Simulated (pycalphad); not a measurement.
Computed with pycalphad from the COST 507 light-alloy database (1999), at 1 atm. The data set is of 1999 and partly superseded.

Molar enthalpy of Al-9.38Sn-2.33Zn (at.%) in equilibrium (SER reference):

```json
[
 {"T (K)": "1100", "H (kJ/mol)": "35.61", "phases": "liquid"},
 {"T (K)": "1060", "H (kJ/mol)": "34.35", "phases": "liquid"},
 {"T (K)": "1020", "H (kJ/mol)": "33.10", "phases": "liquid"},
 {"T (K)": "980", "H (kJ/mol)": "31.84", "phases": "liquid"},
 {"T (K)": "940", "H (kJ/mol)": "30.58", "phases": "liquid"},
 {"T (K)": "920", "H (kJ/mol)": "29.96", "phases": "liquid"},
 {"T (K)": "900", "H (kJ/mol)": "29.34", "phases": "liquid"},
 {"T (K)": "860", "H (kJ/mol)": "22.21", "phases": "fcc + liquid"},
 {"T (K)": "820", "H (kJ/mol)": "17.17", "phases": "fcc + liquid"},
 {"T (K)": "780", "H (kJ/mol)": "15.24", "phases": "fcc + liquid"},
 {"T (K)": "740", "H (kJ/mol)": "13.70", "phases": "fcc + liquid"},
 {"T (K)": "700", "H (kJ/mol)": "12.31", "phases": "fcc + liquid"},
 {"T (K)": "660", "H (kJ/mol)": "11.01", "phases": "fcc + liquid"},
 {"T (K)": "620", "H (kJ/mol)": "9.78", "phases": "fcc + liquid"},
 {"T (K)": "580", "H (kJ/mol)": "8.58", "phases": "fcc + liquid"},
 {"T (K)": "540", "H (kJ/mol)": "7.42", "phases": "fcc + liquid"},
 {"T (K)": "500", "H (kJ/mol)": "6.30", "phases": "fcc + liquid"},
 {"T (K)": "480", "H (kJ/mol)": "5.04", "phases": "fcc + bct (Sn)"},
 {"T (K)": "460", "H (kJ/mol)": "4.50", "phases": "fcc + bct (Sn)"},
 {"T (K)": "420", "H (kJ/mol)": "3.43", "phases": "fcc + bct (Sn)"},
 {"T (K)": "380", "H (kJ/mol)": "2.31", "phases": "fcc + bct (Sn) + hcp (Zn)"}
]
```

Cooling from 900 K to 480 K, across the freezing range, releases 24.3 kJ/mol, or 666 J/g. The slope is 31 J/(mol K) in the liquid and 27 J/(mol K) just below the solidus, where it includes any heat of precipitation. Liquidus 883 K, solidus 486 K. Changes were sought between steps of 20 K, so a narrower field can be missed.
